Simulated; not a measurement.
Level of theory: B3LYP-D3(BJ)/def2-TZVP run with an electronic-structure code. No frequencies were computed at this level.

Input for the program:
```yaml
crystal:
  periodic: [false, false, false]
  atoms:
    - { symbol: O, position_ang: [-0.740036, 1.505217, 0.625323] }
    - { symbol: C, position_ang: [-0.961463, 0.30719, 0.756922] }
    - { symbol: C, position_ang: [-0.195346, -0.729553, 0.127244] }
    - { symbol: C, position_ang: [0.849996, -0.401698, -0.673751] }
    - { symbol: O, position_ang: [1.230113, 0.826733, -0.92789] }
    - { symbol: H, position_ang: [-1.795164, -0.030816, 1.393861] }
    - { symbol: H, position_ang: [-0.457319, -1.758331, 0.296316] }
    - { symbol: H, position_ang: [1.452884, -1.157157, -1.167395] }
    - { symbol: H, position_ang: [0.616336, 1.438415, -0.430629] }
basis:
  gaussian: { orbitals: def2-tzvp }
hamiltonian:
  xc: b3lyp
  dispersion: d3bj
relax:
  max_steps: 150
```

Output:

```
Functional definition: B3LYP
1018 factors; their error is unknown
mean field evaluation 1: about -7265.2335 eV, gradient 6.3e1 eV
mean field evaluation 2: about -7259.3202 eV, gradient 8.5e1 eV
mean field evaluation 4: about -7272.7009 eV, gradient 5.0e0 eV
mean field evaluation 8: about -7272.7460 eV, gradient 2.2e-1 eV
mean field evaluation 16: about -7272.7407 eV, gradient 5.7e-4 eV
mean field -7272.74073967 eV, -267.2682925422 hartree, gradient 1.4e-5 eV, S^2 0.000000; 0 other end points of the search recorded, 0 dependent functions left out
reference -7272.74096962 eV, -267.2683009927 hartree; 19, 19 occupied and 160, 160 virtual orbitals, 1018 factors
relax step   1: F+E_penalty+E_count = -7273.02587731 eV  Δ(F+E_penalty+E_count) = +0.000e0 eV  max|allowed force component| = 6.739e-1 eV/Å  Δτ_max = 0.0000 Å  (32 SCF iters, accepted)
these checks for a lower state are left out or cut short: starts, cluster_reference, orbital_swaps, neighbouring_geometries, increment
1018 factors; their error is unknown
mean field -7272.74754846 eV, -267.2685427605 hartree, gradient 2.0e-5 eV, S^2 0.000000; 0 other end points of the search recorded, 0 dependent functions left out
reference -7272.74777815 eV, -267.2685512015 hartree; 19, 19 occupied and 160, 160 virtual orbitals, 1018 factors
relax step   2: F+E_penalty+E_count = -7273.03250842 eV  Δ(F+E_penalty+E_count) = -6.631e-3 eV  max|allowed force component| = 2.885e-1 eV/Å  Δτ_max = 0.0119 Å  (34 SCF iters, accepted)
these checks for a lower state are left out or cut short: starts, cluster_reference, orbital_swaps, neighbouring_geometries, increment
1018 factors; their error is unknown
mean field evaluation 32: about -7272.7494 eV, gradient 8.4e-3 eV
mean field -7272.74939610 eV, -267.2686106600 hartree, gradient 2.1e-5 eV, S^2 0.000000; 0 other end points of the search recorded, 0 dependent functions left out
reference -7272.74962535 eV, -267.2686190849 hartree; 19, 19 occupied and 160, 160 virtual orbitals, 1018 factors
relax step   3: F+E_penalty+E_count = -7273.03441066 eV  Δ(F+E_penalty+E_count) = -1.902e-3 eV  max|allowed force component| = 9.228e-2 eV/Å  Δτ_max = 0.0150 Å  (34 SCF iters, accepted)
these checks for a lower state are left out or cut short: starts, cluster_reference, orbital_swaps, neighbouring_geometries, increment
1018 factors; their error is unknown
mean field -7272.74939401 eV, -267.2686105835 hartree, gradient 2.0e-5 eV, S^2 0.000000; 0 other end points of the search recorded, 0 dependent functions left out
reference -7272.74962325 eV, -267.2686190077 hartree; 19, 19 occupied and 160, 160 virtual orbitals, 1018 factors
relax step   4: F+E_penalty+E_count = -7273.03441754 eV  Δ(F+E_penalty+E_count) = -6.875e-6 eV  max|allowed force component| = 8.725e-2 eV/Å  Δτ_max = 0.0040 Å  (35 SCF iters, accepted)
these checks for a lower state are left out or cut short: starts, cluster_reference, orbital_swaps, neighbouring_geometries, increment
1018 factors; their error is unknown
mean field -7272.74867981 eV, -267.2685843369 hartree, gradient 2.1e-5 eV, S^2 0.000000; 0 other end points of the search recorded, 0 dependent functions left out
reference -7272.74890869 eV, -267.2685927482 hartree; 19, 19 occupied and 160, 160 virtual orbitals, 1018 factors
relax step   5: F+E_penalty+E_count = -7273.03384607 eV  Δ(F+E_penalty+E_count) = +5.715e-4 eV  max|allowed force component| = 1.773e-1 eV/Å  Δτ_max = 0.0181 Å  (34 SCF iters, rejected (line search))
these checks for a lower state are left out or cut short: starts, cluster_reference, orbital_swaps, neighbouring_geometries, increment
1018 factors; their error is unknown
mean field -7272.75007553 eV, -267.2686356287 hartree, gradient 2.0e-5 eV, S^2 0.000000; 0 other end points of the search recorded, 0 dependent functions left out
reference -7272.75030454 eV, -267.2686440446 hartree; 19, 19 occupied and 160, 160 virtual orbitals, 1018 factors
relax step   6: F+E_penalty+E_count = -7273.03529326 eV  Δ(F+E_penalty+E_count) = -8.757e-4 eV  max|allowed force component| = 2.714e-2 eV/Å  Δτ_max = 0.0090 Å  (34 SCF iters, accepted)
these checks for a lower state are left out or cut short: starts, cluster_reference, orbital_swaps, neighbouring_geometries, increment
1018 factors; their error is unknown
mean field -7272.75006863 eV, -267.2686353750 hartree, gradient 2.0e-5 eV, S^2 0.000000; 0 other end points of the search recorded, 0 dependent functions left out
reference -7272.75029746 eV, -267.2686437844 hartree; 19, 19 occupied and 160, 160 virtual orbitals, 1018 factors
relax step   7: F+E_penalty+E_count = -7273.03545286 eV  Δ(F+E_penalty+E_count) = -1.596e-4 eV  max|allowed force component| = 1.440e-2 eV/Å  Δτ_max = 0.0075 Å  (35 SCF iters, accepted)
these checks for a lower state are left out or cut short: starts, cluster_reference, orbital_swaps, neighbouring_geometries, increment
1018 factors; their error is unknown
mean field evaluation 64: about -7272.7598 eV, gradient 3.3e-4 eV
mean field -7272.75008312 eV, -267.2686359077 hartree, gradient 1.9e-5 eV, S^2 0.000000; 0 other end points of the search recorded, 0 dependent functions left out
reference -7272.75031195 eV, -267.2686443171 hartree; 19, 19 occupied and 160, 160 virtual orbitals, 1018 factors
relax step   8: F+E_penalty+E_count = -7273.03546351 eV  Δ(F+E_penalty+E_count) = -1.065e-5 eV  max|allowed force component| = 1.913e-3 eV/Å  Δτ_max = 0.0007 Å  (35 SCF iters, accepted)
1018 factors; their error is unknown
mean field evaluation 96: about -7272.7501 eV, gradient 2.0e-5 eV
mean field -7272.75008312 eV, -267.2686359077 hartree, gradient 1.9e-5 eV, S^2 0.000000; 1 other end points of the search recorded, 0 dependent functions left out
reference -7272.75031195 eV, -267.2686443171 hartree; 19, 19 occupied and 160, 160 virtual orbitals, 1018 factors
Total energy: -7273.03569234 eV, -267.2791318530 hartree
Atom 0 at    -0.720689     1.507470     0.610318 Å, force    -0.000152    -0.001913     0.000148 eV/Å
Atom 1 at    -0.959507     0.302541     0.755529 Å, force     0.000394     0.001125    -0.000347 eV/Å
Atom 2 at    -0.196537    -0.735854     0.127964 Å, force     0.000442     0.001743    -0.000044 eV/Å
Atom 3 at     0.851386    -0.404177    -0.674938 Å, force    -0.000433    -0.001189     0.000158 eV/Å
Atom 4 at     1.223110     0.833485    -0.922192 Å, force    -0.000594    -0.000301     0.000295 eV/Å
Atom 5 at    -1.800666    -0.001527     1.398917 Å, force     0.000014     0.000191    -0.000090 eV/Å
Atom 6 at    -0.449301    -1.772562     0.289604 Å, force    -0.000180    -0.000807     0.000063 eV/Å
Atom 7 at     1.461579    -1.149976    -1.173947 Å, force     0.000226     0.000495    -0.000080 eV/Å
Atom 8 at     0.590626     1.420600    -0.411254 Å, force     0.000283     0.000657    -0.000102 eV/Å
Dipole moment:    -0.018009    -0.558892    -0.004720 e Å
```

Cost: very roughly 40 core-seconds.
